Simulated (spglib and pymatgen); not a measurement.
**La4GaSi3 structure problem**

```yaml
crystal:
  lattice:
    - [4.07439, 0.00000, 0.00000]
    - [0.00000, 4.54898, 0.00000]
    - [0.00000, 0.00000, 11.42307]
  atoms:
    - { symbol: La, position: [0.00000, 0.00000, 0.35959] }
    - { symbol: La, position: [0.00000, 0.50000, 0.85596] }
    - { symbol: La, position: [0.50000, 0.50000, 0.14324] }
    - { symbol: La, position: [0.50000, 0.00000, 0.64269] }
    - { symbol: Ga, position: [0.00000, 0.00000, 0.06551] }
    - { symbol: Si, position: [0.00000, 0.50000, 0.56575] }
    - { symbol: Si, position: [0.50000, 0.50000, 0.43537] }
    - { symbol: Si, position: [0.50000, 0.00000, 0.93187] }
```

Q: Compute the reciprocal basis b1, b2, b3 (a_i·b_j = 2π δ_ij).

A: rows in 1/Å:
```
1.5421  0.0000  0.0000
0.0000  1.3812  0.0000
0.0000  0.0000  0.5500
```

Zone volume 1.172 Å⁻³.

Q: Reduce the Γ-centred 8×7×3 Monkhorst–Pack mesh by symmetry and time reversal: how many points are left?

A: 40 of 168.

Coordinates from mp-1225557 of the Materials Project (computed, not measured). Analysis: spglib and pymatgen, 0.01 Å.
